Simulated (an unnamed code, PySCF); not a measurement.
Dissociation curve of CH, doublet.

Levels: ROCCSDT(Q) = CCSDT(Q)/B on ROHF/cc-pVDZ, frozen core (unnamed code); UCCSDT(Q) = unnamed code with CCSDT(Q) on UHF/cc-pVDZ, frozen core; NEVPT2 = SC NEVPT2 on CASSCF(5,5)/cc-pVDZ, frozen core in the unnamed code; UMP2/6-31G* = unrestricted MP2 (frozen core)/6-31G*, spherical d (PySCF 2.14.0); ROHF/cc-pVDZ (unnamed code).

Energies are in kJ/mol, each relative to the lowest point of its own curve near equilibrium.

| R / Å | ROCCSDT(Q) | UCCSDT(Q) | NEVPT2 | UMP2/6-31G* | ROHF |
|---|---|---|---|---|---|
| 0.90 | 130.1 | 130.1 | 131.8 | 108.0 | 114.2 |
| 0.95 | 73.2 | 73.3 | 74.7 | 57.1 | 60.7 |
| 1.02 | 25.4 | 25.4 | 26.5 | 16.4 | 17.6 |
| 1.05 | 13.6 | 13.6 | 14.4 | 7.3 | 7.9 |
| 1.09 | 3.9 | 3.9 | 4.4 | 0.9 | 1.0 |
| 1.13 | 0.0 | 0.0 | 0.2 | 0.0 | 0.0 |
| 1.16 | 0.1 | 0.1 | 0.0 | 2.2 | 2.3 |
| 1.21 | 4.8 | 4.8 | 4.2 | 10.0 | 10.7 |
| 1.25 | 11.8 | 11.8 | 10.8 | 19.3 | 20.7 |
| 1.29 | 20.9 | 20.8 | 19.5 | 30.5 | 32.9 |
| 1.36 | 40.3 | 40.3 | 38.2 | 53.4 | 58.1 |
| 1.53 | 96.1 | 96.1 | 92.5 | 121.0 | 129.7 |
| 1.69 | 148.8 | 148.8 | 144.0 | 186.0 | 200.3 |
| 1.89 | 205.3 | 205.2 | 199.5 | 233.0 | 284.8 |
| 2.01 | 232.5 | 232.4 | 226.2 | 247.4 | 331.9 |
| 2.24 | — | 270.2 | 263.4 | 261.4 | — |
| 2.53 | — | 296.3 | 288.5 | 268.3 | — |
| 2.76 | — | 306.2 | 297.9 | 270.4 | — |
| 3.04 | — | 311.9 | 303.2 | 271.6 | — |
| 3.38 | — | 314.8 | 305.9 | 272.2 | — |
| 3.89 | — | 316.0 | — | 272.7 | — |
| 4.49 | — | 316.3 | — | 272.9 | — |

At the longest distance, 4.49 Å, UCCSDT(Q) lies highest above its minimum (316.3 kJ/mol) and UMP2/6-31G* lowest (272.9 kJ/mol).

Dashes: no converged value, or the column stops at the first point that the program doubted or that broke a chosen test of continuity, which isn't proof of a fault.

The T1 diagnostic of CCSD on the restricted reference of ROCCSDT(Q) exceeds 0.045 at 2.01 to 2.24 Å. The unrestricted determinant behind UCCSDT(Q), UMP2/6-31G* is spin-contaminated at 0.90 to 4.49 Å (<S²> up to 1.8, against 0.75 for a pure doublet).
